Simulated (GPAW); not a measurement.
# Foreign atoms in an Ir chain: which ones block the current?

One atom thick, a chain of Ir offers 6 channels a spin at the Fermi level. How much of the current survives when a foreign atom sits in the chain or at its side?

Set-up. GPAW 26.7.0 in a basis of numerical atomic orbitals with PAW setups; lead and junction are solved self-consistently in repeated cells 9 Å or more across, their Hamiltonian and overlap matrices go into Green's functions with semi-infinite leads (ASE), and T is the Landauer transmission at zero bias, at the junction cell's Fermi level, for one spin or as the mean of both where a run is spin-polarised. Basis dzp and PBE unless a column says otherwise. The structures were built from estimated bond lengths and not relaxed.

Results:

```tsv
atom	place	T, dzp	T, minimal basis
Pt	beside one bond	3.48	3.53
P	in line, replacing one chain atom	2.75	2.73
Pd	two in line	1.87	1.34
Ag	two in line	1.05	1.03
Mg	two in line	0.886	0.886
```

**Answer.** T at the Fermi level runs from 3.48 (Pt beside) down to 0.886 (Mg ×2 in line), against 6 open channels a spin in the clean chain. The minimal basis misses the dzp value by a median factor of 1.01 and by 1.4 at worst, to be set beside the factor of 3.93 between the ends of the table.

Caveats: An evenly spaced straight chain is an idealisation of an electrode: free chains dimerise or zigzag, and their density of states has sharper edges than a bulk metal's. Once the lead is aligned to the junction's end layer, its own Fermi level lies within 0.02 eV of the zero used here in the dzp runs. No run was spin-polarised, so magnetic states weren't tested. Spin-orbit coupling is left out, which matters for the heavier atoms here. Element, place and number of foreign atoms change together from row to row, so the order can't be credited to the element alone. T at one energy can sit on the flank of a resonance and move with small shifts of the Fermi level. Junctions whose dzp lead is shut at the Fermi level or whose end layer misses the lead by over 0.25 eV were left out, as were H in line (its neighbours overlap directly) and, where atoms were relaxed, moves over 0.6 Å, which change the site.

Wall times in the study that this comes from, which may hold more runs than are used here (GPAW, transmission, PBE, LCAO, transverse mesh 1×1), on shared hosts:

| formula | atoms | k-mesh | basis | hardware | wall time |
| --- | --- | --- | --- | --- | --- |
| Ir14Pt | 15 | 1×1×3 | dzp | 1 thread of Arm Neoverse V2 | 2.5 min |
| Ir14Pt | 15 | 1×1×3 | sz(dzp) | 1 thread of Arm Neoverse V2 | 70 s |
| PIr14 | 15 | 1×1×3 | dzp | 1 thread of Intel Xeon Platinum 8488C (Sapphire Rapids) | 2.8 min |
| PIr14 | 15 | 1×1×3 | sz(dzp) | 1 thread of Intel Xeon Platinum 8488C (Sapphire Rapids) | 94 s |
| Ir7Pd | 16 | 1×1×2 | dzp | 1 thread of AMD EPYC 9R45 (Zen 5) | 1.9 min |
| Ir7Pd | 16 | 1×1×2 | sz(dzp) | 1 thread of AMD EPYC 9R45 (Zen 5) | 67 s |
| AgIr7 | 16 | 1×1×2 | dzp | 1 thread of Arm Neoverse N1 | 5.1 min |
| AgIr7 | 16 | 1×1×2 | sz(dzp) | 1 thread of Arm Neoverse N1 | 2.8 min |
| MgIr7 | 16 | 1×1×2 | dzp | 2 threads of Arm Neoverse V2 | 2 min |
| MgIr7 | 16 | 1×1×2 | sz(dzp) | 2 threads of Arm Neoverse V2 | 74 s |

[Logs are printed without paths, hosts, clocks, repeated set-up lines and the standing remarks that a program may print on its own settings, such as how far it seeks lower states.]
